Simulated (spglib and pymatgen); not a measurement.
This cell was written in a non-standard basis with a shifted origin.

```cif
data_Na3Tl
_chemical_formula_sum 'Na3 Tl1'
_space_group_name_H-M_alt 'P 1'
_space_group_IT_number 1
_cell_length_a 4.88941
_cell_length_b 6.00423
_cell_length_c 4.88941
_cell_angle_alpha 65.973
_cell_angle_beta 90.000
_cell_angle_gamma 65.973
loop_
_space_group_symop_operation_xyz
  'x, y, z'
loop_
_atom_site_label
_atom_site_type_symbol
_atom_site_fract_x
_atom_site_fract_y
_atom_site_fract_z
_atom_site_occupancy
Na1 Na 0.51448 0.63166 0.96703 1
Na2 Na 0.76448 0.13166 0.71703 1
Na3 Na 0.26448 0.13166 0.21703 1
Tl1 Tl 0.01448 0.63166 0.46703 1
```

Determine the space group and list the independent atoms.

Tetragonal, point group 4/mmm, Pearson symbol tI8; the primitive cell holds 4 atoms. Sites, in one of the equivalent choices of origin:

Space group I4/mmm (No. 139); a = 4.8894 Å, b = 4.8894 Å, c = 9.8179 Å, α = 90.00°, β = 90.00°, γ = 90.00°

| atom | site | symmetry | x | y | z |
|---|---|---|---|---|---|
| Na | 4d | -4m2 | 0.0000 | 0.5000 | 0.2500 |
| Na | 2b | 4/mmm | 0.0000 | 0.0000 | 0.5000 |
| Tl | 2a | 4/mmm | 0.0000 | 0.0000 | 0.0000 |

Coordinates from mp-977403 of the Materials Project (computed, not measured). By spglib and pymatgen, symprec 0.01 Å.
